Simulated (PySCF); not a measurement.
Gas-phase reaction: Ga₂H₆ + 2 CH₃Cl + 2 CH₄ ⇌ 2 Ga(CH₃)₂Cl + 4 H₂

Energies from PySCF, thermal terms from the rigid-rotor harmonic-oscillator model, ideal gas at 1 bar. † marks an energy on the PBE0/def2-TZVP geometry and frequencies; other levels use their own. 6-31G* has spherical d functions here. All species are closed-shell singlets. B3LYP is the form with VWN-RPA correlation. Ga: all electrons, no relativistic terms. Methyl groups turn as free rotors in Ga(CH₃)₂Cl. Ga₂H₆, Ga(CH₃)₂Cl: computed as isolated molecules; such fragments, hydroxides, amides, oligomers or adducts are transient or little studied in the gas. The harmonic model lacks anharmonicity and excited electronic states, which grow with temperature; levels with a mode under 35 cm⁻¹ are left out.

| level | ΔE electronic, kJ | ΔH°(298 K), kJ | ΔS°(298 K), J/K | ΔG°(1800 K), kJ |
|---|---|---|---|---|
| B3LYP/6-31G* | -160 | -198 | 92 | -432 |
| B3LYP/def2-TZVP† | -164 | -206 | 94 | -448 |
| HF/6-31G* | -127 | -171 | 89 | -406 |
| M06-2X/def2-TZVP† | -223 | -265 | 94 | -506 |
| PBE/def2-SVP | -157 | -196 | 96 | -437 |
| PBE0/def2-QZVP† | -152 | -194 | 94 | -436 |
| PBE0/def2-SVP† | -150 | -193 | 94 | -434 |
| PBE0/def2-TZVP | -156 | -198 | 94 | -440 |
| r2SCAN/def2-TZVP† | -178 | -220 | 94 | -461 |
| ωB97M-V/def2-TZVP† | -178 | -220 | 94 | -461 |
ΔH° is lowest at M06-2X/def2-TZVP† and highest at HF/6-31G*. No reference value is set beside these.
